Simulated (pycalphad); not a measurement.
An equivalent pycalphad script:

```python
from pycalphad import Database, equilibrium, calculate, variables as v
import numpy as np
db = Database('COST507.tdb')
comps = ['ZR', 'AL', 'VA']
phases = ['AL2ZR', 'AL2ZR3', 'AL3ZR', 'AL3ZR2', 'AL3ZR5', 'AL4ZR5', 'ALZR', 'ALZR2', 'ALZR3', 'BCC_A2', 'FCC_A1', 'HCP_A3', 'LIQUID', 'OMEGA']
eq = equilibrium(db, comps, phases, {v.X('AL'): 0.0532, v.T: np.arange(2300, 499, -40), v.P: 101325, v.N: 1}, output=['HM', 'SM'])
```

Source of the numbers: pycalphad with the COST 507 light-alloy database (1999); pressure 1 atm. The database dates from 1999; later assessments differ in places, in temperatures and in the compounds included. Phase fractions are per mole of atoms. Kinetics are ignored, which matters at the lower temperatures.

Results at three of the temperatures:

```
T = 2100.00 K, P = 101325 Pa, N = 1 mol of atoms
G = -157207 J/mol, H = 74248 J/mol, S = 110.22 J/(mol K)  (SER reference)
chemical potentials (J/mol): Zr -153218, Al -228205
phase             fraction      x(Zr)      x(Al)
LIQUID              1.0000     0.9468     0.0532
```

```
T = 1980.00 K, P = 101325 Pa, N = 1 mol of atoms
G = -144506 J/mol, H = 54049 J/mol, S = 100.28 J/(mol K)  (SER reference)
chemical potentials (J/mol): Zr -141165, Al -203974
phase             fraction      x(Zr)      x(Al)
BCC_A2              0.7987     0.9615     0.0385
LIQUID              0.2013     0.8884     0.1116
```

```
T = 1420.00 K, P = 101325 Pa, N = 1 mol of atoms
G = -92167 J/mol, H = 32818 J/mol, S = 88.02 J/(mol K)  (SER reference)
chemical potentials (J/mol): Zr -88641, Al -154920
phase             fraction      x(Zr)      x(Al)
BCC_A2              1.0000     0.9468     0.0532
```

Changes of the phase set, refined by bisection:

| T (K) | phases above | phases below |
|---|---|---|
| 2061.2 | liquid | bcc + liquid |
| 1938.6 | bcc + liquid | bcc |
| 1176.4 | bcc | bcc + hcp |
| 1168.9 | bcc + hcp | hcp |
| 882.8 | hcp | ALZR3 + hcp |

Database names, with the compositions (at.%) that they take in these runs: ALZR3: Zr 75 Al 25. BCC_A2 is bcc.
